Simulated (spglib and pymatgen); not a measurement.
Na$_{2}$Cd$_{2}$O$_{3}$ structure problem

An unreduced description of a crystal follows.

```
CELL_PARAMETERS angstrom
     -2.21265     3.73877    11.66445
     -3.85961    -7.70821    -0.18462
     -1.16561    -4.12011     4.14232
ATOMIC_POSITIONS crystal
  Cd 0.09360 0.64411 0.17424
  Cd 0.09360 0.14411 0.92216
  Cd 0.39442 0.24457 0.77296
  Cd 0.39442 0.74457 0.52088
  Na 0.65345 0.72826 0.56800
  Na 0.83457 0.16042 0.45472
  Na 0.65345 0.22826 0.24040
  Na 0.83457 0.66042 0.12712
  O  0.74401 0.19434 0.84756
  O  0.05484 0.72733 0.46543
  O  0.43318 0.66135 0.22969
  O  0.05484 0.22733 0.54205
  O  0.43318 0.16135 0.15307
  O  0.74401 0.69434 0.84756
```

Question: What is the symmetry of this crystal? Give space group, standard cell and sites.

Answer: Monoclinic, point group 2/m, Pearson symbol mP14; the primitive cell holds 14 atoms. Sites, in one of the equivalent choices of origin:

Space group P2₁/c (No. 14); a = 6.5149 Å, b = 5.9576 Å, c = 6.2333 Å, α = 90.00°, β = 118.01°, γ = 90.00°

| atom | site | symmetry | x | y | z |
|---|---|---|---|---|---|
| Na | 4e | 1 | 0.0906 | 0.1638 | 0.3755 |
| Cd | 4e | 1 | 0.3496 | 0.8740 | 0.1002 |
| O | 2a | -1 | 0.0000 | 0.0000 | 0.0000 |
| O | 4e | 1 | 0.6892 | 0.0383 | 0.2778 |

Structure: Materials Project mp-761024, relaxed with DFT. Analysis: spglib and pymatgen, 0.01 Å.
